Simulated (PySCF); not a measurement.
Gas-phase reaction: 2 (CH3)2Si + C2H6 → 2 CH3SiH3 + C4H6 (butadiene)

Energies from PySCF (xtb for GFN2), thermal terms from the rigid-rotor harmonic-oscillator model, ideal gas at 1 bar. † marks an energy on the PBE0/def2-TZVP geometry and frequencies; other levels use their own. MP2 freezes the core. All species are closed-shell singlets. (CH3)2Si: computed as isolated molecules; such fragments, hydroxides, amides, oligomers or adducts are transient or little studied in the gas. MP2 isn't extrapolated to the basis-set limit.

| level | ΔH°(298 K), kJ |
|---|---|
| GFN2-xTB | -217 |
| HF/def2-TZVP† | -192 |
| M06-2X/def2-TZVP† | -129 |
| MP2/def2-TZVPP† | … |
| PBE/def2-TZVP† | -142 |
| r2SCAN/def2-TZVP† | … |
| LDA/def2-TZVP† | … |

**Question.** Fill in the missing entries.

**Answer.** 
- MP2/def2-TZVPP†, ΔH°(298 K), kJ: -159
- r2SCAN/def2-TZVP†, ΔH°(298 K), kJ: -168
- LDA/def2-TZVP†, ΔH°(298 K), kJ: -134
